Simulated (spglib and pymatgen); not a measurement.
SmMgPt: one structure

Space group P-62m (No. 189); a = b = 7.447 Å, c = 4.115 Å, α = β = 90.00°, γ = 120.00°

| atom | site | symmetry | x | y | z |
|---|---|---|---|---|---|
| Sm | 3f | m2m | 0.0000 | 0.4114 | 0.0000 |
| Mg | 3g | m2m | 0.2416 | 0.2416 | 0.5000 |
| Pt | 1a | -62m | 0.0000 | 0.0000 | 0.0000 |
| Pt | 2d | -6.. | 0.3333 | 0.6667 | 0.5000 |

Q: List the strongest reflections for Cu Kα radiation (λ = 1.54184 Å).

A: Simulated powder pattern, Cu Kα, λ = 1.54184 Å (kinematic, ideal powder, no thermal factors, no anomalous dispersion; the 30 strongest lines at most, above 1 %, up to 2θ = 90°):

| 2θ (°) | d (Å) | I/Imax (%) | hkl |
|---|---|---|---|
| 13.73 | 6.449 | 5.4 | (1 0 -1 0) |
| 21.60 | 4.115 | 3.6 | (0001) |
| 23.90 | 3.723 | 55 | (1 1 -2 0) |
| 25.68 | 3.469 | 30 | (1 0 -1 1) |
| 27.66 | 3.224 | 13 | (2 0 -2 0) |
| 32.43 | 2.761 | 64 | (1 1 -2 1) |
| 35.37 | 2.538 | 100 | (2 0 -2 1) |
| 36.88 | 2.437 | 13 | (2 1 -3 0) |
| 42.03 | 2.150 | 39 | (3 0 -3 0) |
| 43.14 | 2.097 | 38 | (2 1 -3 1) |
| 44.01 | 2.057 | 23 | (0002) |
| 48.93 | 1.862 | 16 | (2 2 -4 0) |
| 50.70 | 1.801 | 15 | (1 1 -2 2) |
| 51.06 | 1.789 | 11 | (3 1 -4 0) |
| 52.78 | 1.734 | 4.3 | (2 0 -2 2) |
| 56.07 | 1.640 | 17 | (3 1 -4 1) |
| 58.73 | 1.572 | 6.7 | (2 1 -3 2) |
| 61.80 | 1.501 | 3.4 | (4 0 -4 1) |
| 62.49 | 1.486 | 25 | (3 0 -3 2) |
| 66.43 | 1.407 | 10 | (4 1 -5 0) |
| 67.25 | 1.392 | 26 | (3 2 -5 1) |
| 67.90 | 1.380 | 12 | (2 2 -4 2) |
| 69.66 | 1.350 | 8.4 | (3 1 -4 2) |
| 70.76 | 1.332 | 5.7 | (4 1 -5 1) |
| 73.60 | 1.287 | 6.0 | (1 1 -2 3) |
| 75.30 | 1.262 | 11 | (2 0 -2 3) |
| 77.57 | 1.231 | 13 | (5 0 -5 1) |
| 80.32 | 1.195 | 6.5 | (2 1 -3 3) |
| 82.56 | 1.169 | 5.4 | (4 2 -6 1) |
| 83.17 | 1.162 | 11 | (4 1 -5 2) |

Structure: Materials Project mp-16645, relaxed with DFT. Worked out with spglib and pymatgen to 0.01 Å.
